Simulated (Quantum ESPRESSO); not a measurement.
**A series of runs on the (100) slab of KBr (cut from a parent of space group no. 225; 4 atoms in the cell)**

```xyz
4
Lattice="4.7561 0.0000 0.0000 0.0000 4.7561 0.0000 0.0000 0.0000 17.2945" Properties=species:S:1:pos:R:3 pbc="T T T"
Br     0.0000     0.0000     7.0000
Br    -2.3780     2.3780    10.2945
K      0.0000     0.0000    10.2945
K     -2.3780     2.3780     7.0000
```

Base run A: Quantum ESPRESSO with revPBE, PseudoDojo standard norm-conserving (PBE) pseudopotentials, self-consistent single point.

Its settings: ecutwfc = 75 Ry; occupations = smearing; smearing = fd; degauss = 0.0036749 Ry; input_dft = revpbe; potentials = {Br: Br.upf, K: K.upf}; K_POINTS = automatic 7 7 1 0 0 0; conv_thr = 1e-08 Ry; mixing_beta = 0.2.

The starting cell comes from a database of computed structures (which also holds hypothetical and non-ambient phases and stackings), without a prior relaxation at this level. The slab is cut from that crystal, and its faces are unrelaxed. Its lattice was rescaled in the plane by a random factor within 2.5 % of one. Spin polarisation is off, though cut faces can carry moments; a gap of a slab can lie between surface states.

ΔF is the free energy per atom less that of run A. 

Run A gave: largest force (eV/Å) 0.157; gap on the mesh (eV) 4.416.

Runs:
- B: lattice scaled in the plane by 0.97
- C: lattice scaled in the plane by 0.97; ecutwfc: 75 Ry → 45 Ry
- D: lattice scaled in the plane by 0.985
- E: lattice scaled in the plane by 0.985; ecutwfc: 75 Ry → 45 Ry
- F: lattice scaled in the plane by 1.015
- G: lattice scaled in the plane by 1.015; ecutwfc: 75 Ry → 45 Ry
- H: lattice scaled in the plane by 1.03
- I: lattice scaled in the plane by 1.03; ecutwfc: 75 Ry → 45 Ry
- J: ecutwfc: 75 Ry → 45 Ry

Q: What does run B change against A?

A: The free energy goes up by 11.1 meV/atom, the largest force goes from 0.157 to 0.180 eV/Å and the gap on the mesh goes from 4.416 to 4.510 eV.

Q: What does run E change against A?

A: The free energy goes up by 75.5 meV/atom, the largest force goes from 0.157 to 0.169 eV/Å and the gap on the mesh goes from 4.416 to 4.466 eV.

```csv
run,ΔF (meV/atom),largest force (eV/Å),gap on the mesh (eV)
A,0.00,0.157,4.416
B,11.1,0.180,4.510
C,83.5,0.181,4.511
D,3.1,0.169,4.465
E,75.5,0.169,4.466
F,0.98,0.145,4.364
G,73.3,0.146,4.365
H,5.4,0.132,4.310
I,77.7,0.133,4.311
J,72.4,0.158,4.417
```
